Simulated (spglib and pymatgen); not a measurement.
## KLaPdO₃ structure problem

The cell below is in an arbitrary setting: basis, origin, orientation and order of atoms are not standard.

```
KLaPdO3
1.0
    5.26373     4.70006    -0.10251
    3.19141    13.04047     2.46195
    6.30742    -4.11476     1.17930
K La O Pd
2 2 6 2
Cartesian
  7.89817   3.42791   2.33660
  3.47811  10.63220   2.04312
  6.59296   8.71374   2.63951
  4.78331   5.34637   1.74021
  6.89529   0.97026   1.76526
  4.42623   7.74637   1.94073
  6.95005   6.31374   2.43899
  1.28958   0.04938   0.15251
  7.98777  10.55488   3.23963
  3.38851   3.50522   1.14009
  5.73913  -0.66924   1.25384
  2.44573   1.68887   0.66393
```

### Question
Determine the space group and list the independent atoms.

### Answer
Monoclinic, point group 2/m, Pearson symbol mS24; the primitive cell holds 12 atoms. Sites, in one of the equivalent choices of origin:

Space group C2/m (No. 12); a = 13.533 Å, b = 4.010 Å, c = 7.623 Å, α = 90.00°, β = 105.45°, γ = 90.00°

```json
[
 {"atom": "K", "site": "4i", "symmetry": "m", "x": "0.3571", "y": "0.0000", "z": "0.4345"},
 {"atom": "La", "site": "4i", "symmetry": "m", "x": "0.1504", "y": "0.5000", "z": "0.0830"},
 {"atom": "Pd", "site": "4i", "symmetry": "m", "x": "0.0069", "y": "0.0000", "z": "0.7715"},
 {"atom": "O", "site": "4i", "symmetry": "m", "x": "0.1514", "y": "0.0000", "z": "0.2836"},
 {"atom": "O", "site": "4i", "symmetry": "m", "x": "0.3323", "y": "0.5000", "z": "0.1358"},
 {"atom": "O", "site": "4i", "symmetry": "m", "x": "0.4929", "y": "0.0000", "z": "0.1894"}
]
```

Structure: Materials Project mp-556475, relaxed with DFT. By spglib and pymatgen, symprec 0.01 Å.
